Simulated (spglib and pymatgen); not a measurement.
A powder of BaH5ClO3 is tetragonal.

Simulated powder pattern, Co Kα, λ = 1.79026 Å (kinematic, ideal powder, no thermal factors, no anomalous dispersion; the 18 strongest lines at most, above 1 %, up to 2θ = 90°):

| 2θ (°) | I/Imax (%) |
|---|---|
| 8.79 | 75 |
| 17.62 | 44 |
| 24.33 | 100 |
| 26.57 | 26 |
| 28.84 | 61 |
| 32.23 | 73 |
| 33.47 | 44 |
| 35.18 | 37 |
| 42.24 | 95 |
| 42.68 | 59 |
| 46.23 | 58 |
| 52.92 | 30 |
| 54.12 | 18 |
| 55.41 | 19 |
| 64.73 | 35 |
| 69.63 | 19 |
| 82.89 | 24 |
| 87.72 | 21 |

Task: What lattice and cell parameters give these lines?

Result: Centring P, a = 4.560 Å, b = 4.560 Å, c = 11.687 Å, α = 90.00°, β = 90.00°, γ = 90.00°. Lines: 8.79° (001), 17.62° (002), 24.33° (101), 26.57° (003), 28.84° (102), 32.23° (110), 33.47° (111), 35.18° (103), 42.24° (113), 42.68° (104), 46.23° (200), 52.92° (211), 54.12° (203), 55.41° (212), 64.73° (214), 69.63° (107), 82.89° (313), 87.72° (217). The structure behind the pattern has space group P4/nmm, origin choice 1 (No. 129); the lines alone need not fix it.

The structure is the DFT-relaxed one (GGA, GGA+U or r2SCAN) of Materials Project entry mp-642834. Worked out with spglib and pymatgen to 0.01 Å.
